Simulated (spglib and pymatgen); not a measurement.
## TlIn(PS$_{3}$)$_{2}$ in P2₁

```cif
data_In2P4S12Tl2
_chemical_formula_sum 'Tl2 In2 P4 S12'
_space_group_name_H-M_alt 'P21'
_space_group_IT_number 4
_space_group_name_Hall 'P 2yb'
_cell_length_a 6.70522
_cell_length_b 9.30098
_cell_length_c 8.98455
_cell_angle_alpha 90.000
_cell_angle_beta 90.082
_cell_angle_gamma 90.000
loop_
_atom_site_label
_atom_site_type_symbol
_atom_site_symmetry_multiplicity
_atom_site_Wyckoff_symbol
_atom_site_fract_x
_atom_site_fract_y
_atom_site_fract_z
_atom_site_occupancy
Tl1 Tl 2 a 0.79370 0.30040 0.00410 1
In1 In 2 a 0.29970 0.43530 0.51920 1
P1 P 2 a 0.31270 0.29320 0.20930 1
P2 P 2 a 0.20390 0.10470 0.35270 1
S1 S 2 a 0.39770 0.93830 0.30600 1
S2 S 2 a 0.69580 0.73030 0.00160 1
S3 S 2 a 0.20670 0.16860 0.56960 1
S4 S 2 a 0.12210 0.46120 0.26640 1
S5 S 2 a 0.92970 0.04340 0.27200 1
S6 S 2 a 0.57640 0.33470 0.30940 1
```

Decompose the zone-centre vibrations into irreducible representations and say which are IR or Raman active.

Point group 2, 20 atoms in the primitive cell, 60 modes. Γ = 30A + 30B. Acoustic: A + 2B. IR active: 29A + 28B. Raman active: 29A + 28B. Silent: none. (Labels as in phonopy's character tables, standard setting.)

State what symmetry allows for the dielectric, piezoelectric and elastic tensors.


```
Property                                                                                                     Value
------------------------  ----------------------------------------------------------------------------------------
Point group                                                                                                      2
Centre of inversion                                                                                             no
Chiral (Sohncke) group                                                                                         yes
Spontaneous polarisation                                                                     allowed, components y
Dielectric tensor                                                       4 independent; non-zero ε11, ε22, ε33, ε13
Piezoelectric tensor                                8 independent; non-zero d14, d16, d21, d22, d23, d25, d34, d36
Elastic tensor            13 independent; non-zero C11, C12, C13, C15, C22, C23, C25, C33, C35, C44, C46, C55, C66
```

(Cartesian frame: b along y, a along x; Voigt indices.)

Structure: Materials Project mp-1105440, relaxed with DFT. Worked out with spglib and pymatgen to 0.01 Å.
